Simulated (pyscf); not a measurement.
H₃C–CH₂–AlH–OH → HO–AlH₂ + ethylene (H₂C=CH₂) (elimination; singlet surface; Al–C, C–H broken, Al–H formed). Optimised with ωB97X-D3(BJ)/def2-SVP in PySCF. Correlated levels are frozen-core, on RHF or UHF. ΔMP2 is the change of the MP2 total energy from the triple- to the quadruple-zeta basis. Energies in kcal/mol from the reactant's lowest minimum found.

| level | barrier | reaction energy |
|---|---|---|
| ωB97X-D3(BJ)/def2-TZVP | ___ | +35.7 |
| M06-2X/def2-TZVP | 38.1 | +34.9 |
| ωB97M-D3(BJ)/def2-TZVP | 39.1 | +32.6 |
| HF/def2-TZVP | 45.6 | +24.8 |
| CCSD/def2-TZVPP | 41.6 | +31.3 |
| CCSD(T)/def2-TZVPP | 39.7 | +31.5 |
| CCSD(T)/def2-TZVPP + ΔMP2(QZVPP) | ___ | ___ |

**Question.** Some entries are withheld; supply them.

**Answer.** 
- ωB97X-D3(BJ)/def2-TZVP, barrier: 39.4
- CCSD(T)/def2-TZVPP + ΔMP2(QZVPP), barrier: 39.6
- CCSD(T)/def2-TZVPP + ΔMP2(QZVPP), reaction energy: +31.7

Of the functionals in the table, ωB97X-D3(BJ) is closest to CCSD(T)/def2-TZVPP + ΔMP2(QZVPP) in the barrier (0.2 kcal/mol apart) and M06-2X least close (1.5 kcal/mol); that level has limits of its own. On the product side the descent ends in a bound adduct, 11.6 kcal/mol under the separated species and 15.3 kcal/mol under the saddle at ωB97X-D3(BJ)/def2-TZVP. At the saddle there is also a short Al–C contact that neither side keeps. H₃C–CH₂–AlH–OH lies 15.0 kcal/mol over its isomer H₃C–Al(CH₃)–OH, and others may lie lower still (electronic energy, ωB97M-D3(BJ)). One saddle was located; it need not be the lowest between these sides. The CCSD(T) − MP2 part came from the unnamed code, without density fitting, on the same reference.
